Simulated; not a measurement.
**Stack of 1T-ZrSSe under 2H-TaSTe, shifted by two thirds of the diagonal in a perpendicular field**

What dipole does a perpendicular field induce in the stack of 1T-ZrSSe under 2H-TaSTe, shifted by two thirds of the diagonal? A positive field points along +c.

Calculated with an electronic-structure code; plane-wave DFT, PBE-D3(BJ), built-in PAW.

**1. The starting structure**

The cell holds 6 atoms: 1 Se, 1 Zr, 2 S, 1 Te and 1 Ta. Its edges and angles: a = 3.699 Å, b = 3.699 Å, c = 51.001 Å, α = 90.0°, β = 90.0°, γ = 120.0°. Regions: layer 1: 1T-ZrSSe, 3 atoms (1 Se, 1 Zr and 1 S); layer 2: 2H-TaSTe, 3 atoms (1 Te, 1 Ta and 1 S). Vacuum lies along c.

**2. Relaxation**

The starting cell is a guess, so the in-plane lattice and the atoms are relaxed first, with the slab cut off from its images along the normal.

File input.yaml:

```yaml
crystal:
  lattice:
    - [3.69863, 0.0, 0.0]
    - [-1.849315, 3.2031075392, 0.0]
    - [0.0, 0.0, 51.0006718198]
  atoms:
    - { symbol: Se, position: [0.6666666667, 0.3333333333, 0.4019554894] }
    - { symbol: Zr, position: [0.0, 0.0, 0.4367526922] }
    - { symbol: S, position: [0.3333333333, 0.6666666667, 0.466704789] }
    - { symbol: Te, position: [0.0, 0.0, 0.5284686812] }
    - { symbol: Ta, position: [0.6666666667, 0.3333333333, 0.5682985501], spin: 1.0 }
    - { symbol: S, position: [0.0, 0.0, 0.5980445106] }
  periodic: [true, true, false]
magnetization:
  spin_polarized: true
kpoints:
  mp_grid: { grid: [12, 12, 1] }
hamiltonian:
  xc: pbe
  dispersion: d3bj
scf:
  occupations: { method: fermi_dirac, width: 0.05 }
  convergence: { dr2_threshold: 1.0e-09 }
relax:
  f_tol: 0.004
  max_steps: 90
  cell: {}
output:
  write_potential: true
  write_density: true
  volumetric_format: npy
```

Command:

```sh
> dft run input.yaml --threads 4 --pin off --max-ram 12288MiB --backend cpu --events-out ev --progress --plain --runs-dir out
```

Numbers of over 12 decimals in the logs are rounded to 6 here.

Log:

```text
Warning: relax.cell: scf.convergence.dr2_threshold = 1e-9 eV is looser than the 1.49989923242e-10 eV advised for a relaxation that steers and ends on the stress (1e-10 eV for each atom of the cell: 6, times the square of relax.cell.stress_2d_tol = 0.05 N/m over 20.0 Å (the atoms' height at the walk's start and 5 Å past either face), 2.500e-2 GPa, over a crystal's default 0.05). What an SCF threshold leaves in a stress goes as its square root, and in the free energy as the threshold itself, and one threshold admits the most on a small cell: [figures from the program's tests cut] Set scf.convergence.dr2_threshold to 1.49989923242e-10 eV or tighter. [rest of the remark cut]
Engine: dft, x86_64-unknown-linux-gnu
Pseudopotentials: kind: paw
Pseudopotential: Se, paw, valence charge 16, recommended cutoff 420 eV (normal), Se.paw
Pseudopotential: Zr, paw, valence charge 12, recommended cutoff 420 eV (normal), Zr.paw
Pseudopotential: S, paw, valence charge 6, recommended cutoff 420 eV (normal), S.paw
Pseudopotential: Te, paw, valence charge 16, recommended cutoff 420 eV (normal), Te.paw
Pseudopotential: Ta, paw, valence charge 13, recommended cutoff 420 eV (normal), Ta.paw
Functional definition: PBE
  parameter kappa = 0.804
  parameter beta = 0.066725
  exchange = pbe_x(kappa = kappa, mu = beta*pi^2/3)
  correlation = pbe_c(beta = beta)
Crystal: 6 atoms, lattice volume = 604.211 Å³
Basis set: ecut = 420 eV, 11847 PW (Γ), exchange–correlation on 50×50×720 points (8 copies of the dense FFT grid, shifted against one another)
Bands: 42, of which v1, the nominal top of the filled ones, is band 35 counted from 1 (34 counted from 0)
Symmetry: 6 space group operations
Space group: P3m1 (ITA 156), of the structure as read, at distance tolerance 8.5e-5 Å
Magnetic group: BNS 156.49 (UNI 1279), of the structure as read, at distance tolerance 8.5e-5 Å
k-points: 19 of 144 (time reversal used)
Non-local potential: Se, projectors of the file, l = 0: 2, l = 1: 2, l = 2: 3, l = 3: 1
Non-local potential: Zr, projectors of the file, l = 0: 3, l = 1: 2, l = 2: 2, l = 3: 2
Non-local potential: S, projectors of the file, l = 0: 2, l = 1: 2, l = 2: 2
Non-local potential: Te, projectors of the file, l = 0: 2, l = 1: 2, l = 2: 2, l = 3: 2
Non-local potential: Ta, projectors of the file, l = 0: 3, l = 1: 2, l = 2: 2, l = 3: 1
PAW form: soft (Blöchl's): semilocal exchange-correlation on the pseudo side does not see the compensation charge
PAW one-centre angular grid: Se, 590 points (default); XC on 64 Gauss nodes
PAW one-centre angular grid: Zr, 590 points (default); XC on 64 Gauss nodes
PAW one-centre angular grid: S, 110 points (default); XC on 64 Gauss nodes
PAW one-centre angular grid: Te, 590 points (default); XC on 64 Gauss nodes
PAW one-centre angular grid: Ta, 590 points (default); XC on 64 Gauss nodes
Starting moments: Σ|m| = 1 μB on 1 of 6 sites
Initial wavefunctions: pseudopotential atomic-orbital guess
Functional: x = pbe(κ = 0.804, μ = 0.219515), c = pbe(β = 0.066725)
SCF iter   1: F=—  HF=-28377.997862 eV  |F-HF|=—  |Δ(HF+E_count)|=         —  Δρ=1.08e-2 (↑1.08e-2 ↓9.85e-3)  dr2=4.84e0  dr2_m=2.30e-2  M=0.730 μB ∫|m|=0.863 μB  β_m=0.30  ethr=3.10e-3  ⟨swp⟩=13.8  Hψ=9506  notcnv=0  defer=1
Mixer restart at iter 1: flushing history
preconditioner: auto → LDOS  [metal: Δε(μ)=0.017 eV  Ē_g=7.549 eV  σ=0.050 eV  W_gap=0.09  n_scr=30 (ndim 8)  ℏωp=8.7 eV  f_vac=0.729  D(μ)=2.58/eV (n_scr^D=14)]
spin=Collinear: LDOS preconditioning applied to the charge; magnetization (m = ρ↑ − ρ↓) channel mixes plain (no charge-response kernel on spin).
SCF iter   2: F=—  HF=-28377.206819 eV  |F-HF|=—  |Δ(HF+E_count)|=   7.91e-1  Δρ=6.76e-3 (↑6.76e-3 ↓6.24e-3)  dr2=1.70e0  dr2_m=1.12e-2  M=0.732 μB ∫|m|=0.857 μB  β_m=0.47  ethr=3.10e-3  ⟨swp⟩=3.0  Hψ=2745  notcnv=0  defer=51
SCF iter   3: F=—  HF=-28376.931364 eV  |F-HF|=—  |Δ(HF+E_count)|=   2.75e-1  Δρ=2.25e-3 (↑2.20e-3 ↓2.25e-3)  dr2=1.05e-1  dr2_m=1.59e-3  M=0.727 μB ∫|m|=0.821 μB  β_m=0.59  ethr=2.47e-3  ⟨swp⟩=3.6  Hψ=3176  notcnv=0  defer=51
SCF iter   4: F=—  HF=-28376.955157 eV  |F-HF|=—  |Δ(HF+E_count)|=         —  Δρ=9.41e-4 (↑9.41e-4 ↓8.34e-4)  dr2=5.42e-2  dr2_m=9.10e-4  M=0.688 μB ∫|m|=0.750 μB  β_m=0.59  ethr=1.53e-4  ⟨swp⟩=2.8  Hψ=3289  notcnv=0  defer=49
SCF iter   5: F=—  HF=-28376.953920 eV  |F-HF|=—  |Δ(HF+E_count)|=   1.24e-3  Δρ=4.49e-4 (↑4.32e-4 ↓4.49e-4)  dr2=3.22e-2  dr2_m=1.37e-4  M=0.688 μB ∫|m|=0.739 μB  β_m=0.47  ethr=7.86e-5  ⟨swp⟩=2.9  Hψ=2761  notcnv=0  defer=49
SCF iter   6: F=—  HF=-28376.951402 eV  |F-HF|=—  |Δ(HF+E_count)|=   2.52e-3  Δρ=2.13e-4 (↑1.74e-4 ↓2.13e-4)  dr2=2.07e-3  dr2_m=1.06e-4  M=0.685 μB ∫|m|=0.734 μB  β_m=0.57  ethr=4.66e-5  ⟨swp⟩=2.5  Hψ=2161  notcnv=0  defer=49
SCF iter   7: F=—  HF=-28376.951337 eV  |F-HF|=—  |Δ(HF+E_count)|=   6.55e-5  Δρ=1.08e-4 (↑1.04e-4 ↓1.08e-4)  dr2=4.67e-4  dr2_m=4.53e-5  M=0.681 μB ∫|m|=0.726 μB  β_m=0.64  ethr=2.99e-6  ⟨swp⟩=2.7  Hψ=2399  notcnv=0  defer=49
SCF iter   8: F=—  HF=-28376.951396 eV  |F-HF|=—  |Δ(HF+E_count)|=   5.93e-5  Δρ=3.82e-5 (↑3.77e-5 ↓3.82e-5)  dr2=2.37e-5  dr2_m=6.74e-6  M=0.677 μB ∫|m|=0.718 μB  β_m=0.69  ethr=6.77e-7  ⟨swp⟩=3.0  Hψ=2638  notcnv=0  defer=49
SCF iter   9: F=—  HF=-28376.951402 eV  |F-HF|=—  |Δ(HF+E_count)|=   5.99e-6  Δρ=1.72e-5 (↑1.53e-5 ↓1.72e-5)  dr2=1.75e-6  dr2_m=1.25e-6  M=0.675 μB ∫|m|=0.714 μB  β_m=0.74  ethr=3.44e-8  ⟨swp⟩=3.1  Hψ=3212  notcnv=0  defer=49
SCF iter  10: F=—  HF=-28376.951405 eV  |F-HF|=—  |Δ(HF+E_count)|=   2.45e-6  Δρ=7.72e-6 (↑7.72e-6 ↓7.60e-6)  dr2=5.05e-7  dr2_m=2.70e-7  M=0.673 μB ∫|m|=0.712 μB  β_m=0.76  ethr=2.54e-9  ⟨swp⟩=3.4  Hψ=3591  notcnv=0  defer=49
SCF iter  11: F=—  HF=-28376.951406 eV  |F-HF|=—  |Δ(HF+E_count)|=   9.50e-7  Δρ=4.24e-6 (↑3.11e-6 ↓4.24e-6)  dr2=5.42e-7  dr2_m=5.85e-8  M=0.672 μB ∫|m|=0.710 μB  β_m=0.73  ethr=7.32e-10  ⟨swp⟩=3.1  Hψ=3477  notcnv=0  defer=49
SCF iter  12: F=—  HF=-28376.951406 eV  |F-HF|=—  |Δ(HF+E_count)|=   2.04e-7  Δρ=2.15e-6 (↑1.66e-6 ↓2.15e-6)  dr2=1.42e-7  dr2_m=1.64e-8  M=0.671 μB ∫|m|=0.709 μB  β_m=0.87  ethr=7.32e-10  ⟨swp⟩=3.2  Hψ=2821  notcnv=0  defer=49
SCF iter  13: F=—  HF=-28376.951406 eV  |F-HF|=—  |Δ(HF+E_count)|=   1.44e-7  Δρ=7.97e-7 (↑7.28e-7 ↓7.97e-7)  dr2=2.00e-8  dr2_m=1.34e-9  M=0.671 μB ∫|m|=0.709 μB  β_m=0.75  ethr=2.06e-10  ⟨swp⟩=2.9  Hψ=2975  notcnv=0  defer=49
[...]
relax step   5: F+E_penalty+E_count = -28377.55665915 eV  Δ(F+E_penalty+E_count) = -1.287e-3 eV  max|allowed force component| = 3.132e-2 eV/Å  Δτ_max = 0.0186 Å  P = -0.076 N/m  Ω = 564.323 Å³  energy of the carried Pulay correction = +1.233e-3 eV  fix = [c, alpha, beta]  reactions: c -0.000 N/m  (12 SCF iters, accepted)
[...]
relax step   6: F+E_penalty+E_count = -28377.55749495 eV  Δ(F+E_penalty+E_count) = -8.358e-4 eV  max|allowed force component| = 1.094e-2 eV/Å  Δτ_max = 0.0342 Å  P = -0.002 N/m  Ω = 564.176 Å³  energy of the carried Pulay correction = +1.238e-3 eV  fix = [c, alpha, beta]  reactions: c -0.000 N/m  (13 SCF iters, accepted)
[...]
relax step   7: F+E_penalty+E_count = -28377.55751271 eV  Δ(F+E_penalty+E_count) = -1.776e-5 eV  max|allowed force component| = 3.616e-3 eV/Å  Δτ_max = 0.0046 Å  P = +0.002 N/m  Ω = 564.225 Å³  energy of the carried Pulay correction = +1.236e-3 eV  fix = [c, alpha, beta]  reactions: c +0.000 N/m  (11 SCF iters, accepted)
Basis set: ecut = 420 eV, 10869 PW (Γ), exchange–correlation on 48×48×720 points (8 copies of the dense FFT grid, shifted against one another)
Initial wavefunctions: pseudopotential atomic-orbital guess (no wavefunctions were taken with the density)
iter 1 solved again at ethr=9.40e-8 eV; its pass at ethr=3.10e-3 eV (dr2=6.48e-5 eV) is discarded
SCF iter   1: F=—  HF=-28377.556334 eV  |F-HF|=—  |Δ(HF+E_count)|=         —  Δρ=1.56e-5 (↑1.56e-5 ↓1.54e-5)  dr2=6.80e-7  dr2_m=1.34e-9  M=0.355 μB ∫|m|=0.364 μB  β_m=0.65  ethr=9.40e-8  ⟨swp⟩=6.4  Hψ=17273  notcnv=0
preconditioner: auto → LDOS  [metal: Δε(μ)=0.014 eV  Ē_g=7.601 eV  σ=0.050 eV  W_gap=0.07  n_scr=26 (ndim 8)  ℏωp=9.0 eV  f_vac=0.739  D(μ)=3.55/eV (n_scr^D=16)]
spin=Collinear: LDOS preconditioning applied to the charge; magnetization (m = ρ↑ − ρ↓) channel mixes plain (no charge-response kernel on spin).
SCF iter   2: F=—  HF=-28377.556385 eV  |F-HF|=—  |Δ(HF+E_count)|=   5.11e-5  Δρ=5.42e-6 (↑5.42e-6 ↓5.35e-6)  dr2=1.16e-7  dr2_m=1.62e-10  M=0.355 μB ∫|m|=0.364 μB  β_m=0.54  ethr=9.85e-10  ⟨swp⟩=3.1  Hψ=3584  notcnv=0
SCF iter   3: F=—  HF=-28377.556385 eV  |F-HF|=—  |Δ(HF+E_count)|=   1.82e-7  Δρ=1.85e-6 (↑1.85e-6 ↓1.83e-6)  dr2=4.00e-8  dr2_m=2.01e-11  M=0.355 μB ∫|m|=0.364 μB  β_m=0.56  ethr=1.69e-10  ⟨swp⟩=3.9  Hψ=3822  notcnv=0
SCF iter   4: F=—  HF=-28377.556385 eV  |F-HF|=—  |Δ(HF+E_count)|=   2.66e-8  Δρ=6.22e-7 (↑6.22e-7 ↓6.15e-7)  dr2=4.87e-9  dr2_m=3.38e-12  M=0.355 μB ∫|m|=0.364 μB  β_m=0.56  ethr=5.79e-11  ⟨swp⟩=2.4  Hψ=2096  notcnv=0
SCF iter   5: F=-28377.556385 eV  HF=-28377.556385 eV  |F-HF|=1.49e-9  |Δ(HF+E_count)|=   5.98e-9  Δρ=1.60e-7 (↑1.60e-7 ↓1.55e-7)  dr2=3.25e-10  dr2_m=5.03e-13  M=0.355 μB ∫|m|=0.364 μB  ethr=1.45e-12  ⟨swp⟩=14.6  Hψ=14322  notcnv=0
SCF 8 converged in 5 iterations: F = -28377.556385 eV  dr2 = 3.25e-10
relax step   8: F+E_penalty+E_count = -28377.55638502 eV  Δ(F+E_penalty+E_count) = +1.128e-3 eV  max|allowed force component| = 3.607e-3 eV/Å  Δτ_max = 0.0000 Å  P = -0.004 N/m  Ω = 564.225 Å³  fix = [c, alpha, beta]  reactions: c -0.000 N/m  stress off target by 3.62e-3 N/m on what of the cell is left free  SCF on the basis re-selected at this cell (its energy is not comparable with the rows above)  (5 SCF iters)
basis re-selected at this cell: Δ(F+E_penalty+E_count) = +1.128e-3 eV, ΔP = -0.006 N/m vs the last step (what re-selecting the basis moved, of the pressure what is left beyond the Pulay correction that the steps carried, after the strain that the cell walked since its last selection, with what the two solves' SCF thresholds leave and, on support functions, any second-order correction that the steps lacked; it is no measure of the basis error at this ecutwfc). The dense FFT grid was sized anew with the basis: this SCF ran on 24×24×360 points, the steps before it on 25×25×360, so part of this shift can come from that change (see relax.cell in the input reference). [rest of the remark cut]
WARN: The output density's exchange-correlation potential varies sharply where the density is thin. Do not read a vacuum level from v_tot or v_xc, or from such a field of the output density. On a cell that repeats whose density bears no net charge and no dipole along the vacuum's axis use v_es (v_loc + v_h of the components); under efield.dipole_correction with no amplitude use v_es + v_field, which holds any externa [...]
SCF converged after 5 iterations
Magnetization: 0.3554 μB (34.6777 up, 34.3223 down)
Absolute magnetization: 0.3641 μB (∫|ρ↑−ρ↓|, with the PAW one-centre terms)
Spin contamination: 0.0097 ħ² per cell (⟨S²⟩ above its minimum at these occupations)
Per-site moments (μB) at R_I (Å): [(3.8570861485492506e-5, 1.101701), (0.000390567, 1.045776), (0.000209615, 1.045776), (0.00981983, 1.165152), (0.147704, 1.026044), (0.025583, 1.026044)]
Free energy (F): -28377.556385 eV
Harris-Foulkes:  -28377.556385 eV  (|F-HF|=1.49e-9)
Internal energy: -28377.528013 eV  (E = F + TS)
E sigma→0 (E₀):  -28377.542199 eV
Entropy (-TS):   -0.028372 eV (-4.729 meV/atom)
Fermi energy:    -5.397798 eV
--- Per-component energies (eV) ---
  E_band       = -1983.440170
  E_kinetic    = 1214.125453
  E_local      = -345946.538451  (includes V_loc(G=0)·N_el)
  E_nonlocal   = -757.216973
  E_hartree    = 172321.862458
  E_xc         = -804.736652
  E_vxc        = -774.570376  (∫ρ·V_xc dr)
  E_paw        = -19123.973150  (= ΣΔE_a)
  E_vpaw       = -362.964283  (= ΣTr[D̂ρ^β])
  E_aug_tail   = -0.000620  (compensation charges beyond the density's cutoff)
  E_ewald      = 164721.063144
  E_disp       = -2.113222  (pairwise vdW)
  E_smearing   = -0.028372  (= −TS)
  E_closure    = 0.000000  (closes the sum)
  Σ components = -28377.556385   (vs F -28377.556385, Δ=0.00e0)
--- Forces (eV/Å), atoms counted from 1 ---
  atom   1  Se     0.00000000     0.00000000    -0.00254752
  atom   2  Zr     0.00000000    -0.00000000     0.00360654
  atom   3  S      0.00000000    -0.00000000    -0.00067137
  atom   4  Te     0.00000000    -0.00000000    -0.00120665
  atom   5  Ta    -0.00000000    -0.00000000     0.00070241
  atom   6  S      0.00000000    -0.00000000     0.00011586
  max |Σ_I F_I| component: 7.33e-7 eV/Å
--- 2D stress c σ (N/m, compression-positive) ---
       -0.003624      -0.000000      -0.000000
        0.000000      -0.003624      -0.000000
       -0.000000      -0.000000      -0.000000
  P = ½ c Tr σ = -0.0036 N/m
--- Band table (eV; the first three rows and the last of 38) ---
  k-point 0 ↑: bands = [... 31 lower, -6.0044, -5.5029, -5.5029, -4.4024, -4.3170, -4.3170, -3.8547, -2.5250, ... 3 higher]
  k-point 1 ↑: bands = [... 31 lower, -6.0945, -6.0716, -5.7698, -4.5353, -4.2807, -4.0149, -3.6910, -2.6537, ... 3 higher]
  k-point 2 ↑: bands = [... 31 lower, -6.3045, -6.2718, -6.1723, -4.9493, -4.5019, -3.5132, -3.4302, -2.9570, ... 3 higher]
  k-point 18 ↓: bands = [... 31 lower, -7.9104, -7.8860, -6.8134, -4.9847, -3.7324, -3.2699, -3.1498, -3.0628, ... 3 higher]
  the weakly bound empty levels are not read free of the cell's end (no_gap_told)
--- Relaxed structure (7 steps of the walk, 7 accepted, 1 SCFs on fresh bases) ---
  F+E_penalty+E_count = -28377.55638502 eV   max|allowed force component| = 3.607e-3 eV/Å   (the final SCF, on the basis selected at the relaxed cell)
  cell:  # Å, volume = 564.2246 Å³
    - [3.574150, 0.0, 0]
    - [-1.787075, 3.095304, 0]
    - [0, 0, 51.0006718198]
  atoms:
    - { symbol: Se, position: [0.666667, 0.333333, 0.404892] }
    - { symbol: Zr, position: [-2.5306947291911182e-17, -1.233581138454447e-17, 0.438138] }
    - { symbol: S, position: [0.333333, 0.666667, 0.467016] }
    - { symbol: Te, position: [-2.6634127092200414e-17, -1.2335811384544427e-17, 0.529103] }
    - { symbol: Ta, position: [0.666667, 0.333333, 0.566922] }
    - { symbol: S, position: [-3.463316102822838e-17, -1.2335811384544429e-17, 0.594154] }
```

Run time: 2.9 min. Hardware: 4 threads of AMD EPYC 9R14 (Zen 4), shared host; peak memory 1.6 GiB; 11 min of CPU time.

Step by step:

| step | energy less that of the first step (eV) | largest force component (eV/Å) | volume (Å³) |
| --- | --- | --- | --- |
| 1 | 0.0000 | 1.8238 | 604.21 |
| 2 | -0.4694 | 1.1053 | 586.53 |
| 3 | -0.6029 | 0.1878 | 564.39 |
| 4 | -0.6040 | 0.0683 | 564.31 |
| 5 | -0.6053 | 0.0313 | 564.32 |
| 6 | -0.6061 | 0.0109 | 564.18 |
| 7 | -0.6061 | 0.0036 | 564.22 |
| 8* | -0.6050 | 0.0036 | 564.22 |

Relaxation steps marked * repeat the geometry before them on a plane-wave basis chosen anew for their cell, so energy and pressure can jump there.

Forces are held to the 6 operations that the run works with; a distortion that breaks them can't arise in this run.

```
cell as run  before  after  change
      a (Å)   3.699  3.574  -3.4 %
      b (Å)   3.699  3.574  -3.4 %
```

The atoms that moved most (Å, along periodic axes as changes of fractional coordinates times the final cell, across vacuum about the mean position):

| atom | dx | dy | dz | length |
| --- | --- | --- | --- | --- |
| S6 | 0.000 | 0.000 | -0.198 | 0.198 |
| Se1 | 0.000 | 0.000 | 0.150 | 0.150 |
| Zr2 | 0.000 | 0.000 | 0.071 | 0.071 |
| Ta5 | 0.000 | 0.000 | -0.070 | 0.070 |
| Te4 | 0.000 | 0.000 | 0.032 | 0.032 |
| S3 | 0.000 | 0.000 | 0.016 | 0.016 |

Final coordinates:

```xyz
6
Lattice="3.5741 0.0000 0.0000 -1.7871 3.0953 0.0000 0.0000 0.0000 51.0007" Properties=species:S:1:pos:R:3
Se    1.7871    1.0318   20.6498
Zr    0.0000    0.0000   22.3453
S     0.0000    2.0635   23.8181
Te    0.0000    0.0000   26.9846
Ta    1.7871    1.0318   28.9134
S     0.0000    0.0000   30.3022
```

This step gave:

| Quantity | Value |
| --- | --- |
| energy at zero smearing | -28377.5422 eV |
| total moment | 0.3554 μB |
| site moments | 3.86e-5, 3.91e-4, 2.10e-4, 0.009820, 0.1477, 0.02558 μB |

Site moment by atom:

| atom | site moment (μB) |
| --- | --- |
| Se1 | 0.000 |
| Zr2 | 0.000 |
| S3 | 0.000 |
| Te4 | 0.010 |
| Ta5 | 0.148 |
| S6 | 0.026 |

The lattice constant a goes from 3.699 to 3.574 Å.

(Continued in part 2 of 4.)

[Logs are printed without paths, hosts, clocks, repeated set-up lines and the standing remarks that a program may print on its own settings, such as how far it seeks lower states.]

[Hosts, paths, dates, database ids (printed as entryN), source tags and the programs' standing remarks are cut or masked in the printed files.]

[Maps of the electrostatic potential energy from the program leave out the sawtooth potential of an applied field or a dipole correction, so their vacuum need not be flat; planar profiles and work functions include it.]
